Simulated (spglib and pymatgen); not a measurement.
## Sm2Ti2O7: one structure

This cell was written in a non-standard basis with a shifted origin.

```yaml
crystal:
  lattice:
    - [2.58748, -11.95638, 2.76921]
    - [-7.39819, 14.15575, -7.71485]
    - [8.69411, -8.20319, 3.79985]
  atoms:
    - { symbol: O, position: [0.91764, 0.74131, 0.03882] }
    - { symbol: O, position: [0.32106, 0.89473, 0.44224] }
    - { symbol: O, position: [0.72448, 0.14473, 0.03882] }
    - { symbol: O, position: [0.91764, 0.33789, 0.63540] }
    - { symbol: O, position: [0.32106, 0.19302, 0.03882] }
    - { symbol: O, position: [0.32106, 0.14473, 0.44224] }
    - { symbol: O, position: [0.91764, 0.08789, 0.63540] }
    - { symbol: O, position: [0.32106, 0.44302, 0.03882] }
    - { symbol: O, position: [0.32106, 0.74131, 0.63540] }
    - { symbol: O, position: [0.72448, 0.29815, 0.44224] }
    - { symbol: O, position: [0.91764, 0.49131, 0.03882] }
    - { symbol: O, position: [0.32106, 0.49131, 0.63540] }
    - { symbol: O, position: [0.72448, 0.89473, 0.03882] }
    - { symbol: O, position: [0.72448, 0.54815, 0.44224] }
    - { symbol: Sm, position: [0.82106, 0.81802, 0.53882] }
    - { symbol: Sm, position: [0.82106, 0.81802, 0.03882] }
    - { symbol: Sm, position: [0.32106, 0.81802, 0.53882] }
    - { symbol: Sm, position: [0.32106, 0.31802, 0.03882] }
    - { symbol: Ti, position: [0.32106, 0.81802, 0.03882] }
    - { symbol: Ti, position: [0.82106, 0.31802, 0.03882] }
    - { symbol: Ti, position: [0.32106, 0.31802, 0.53882] }
    - { symbol: Ti, position: [0.82106, 0.31802, 0.53882] }
```

Question: Reduce this cell to its standard setting and name the space group.

Answer: Cubic, point group m-3m, Pearson symbol cF88; the primitive cell holds 22 atoms. Sites, in one of the equivalent choices of origin:

Space group Fd-3m, origin choice 1 (No. 227); a = b = c = 10.2410 Å, α = β = γ = 90.00°

| atom | site | symmetry | x | y | z |
|---|---|---|---|---|---|
| Sm | 16d | .-3m | 0.6250 | 0.6250 | 0.6250 |
| Ti | 16c | .-3m | 0.1250 | 0.1250 | 0.1250 |
| O | 8b | -43m | 0.5000 | 0.5000 | 0.5000 |
| O | 48f | 2.mm | 0.0000 | 0.0000 | 0.2017 |

Coordinates from mp-3335 of the Materials Project (computed, not measured). (spglib and pymatgen; tolerance 0.01 Å.)
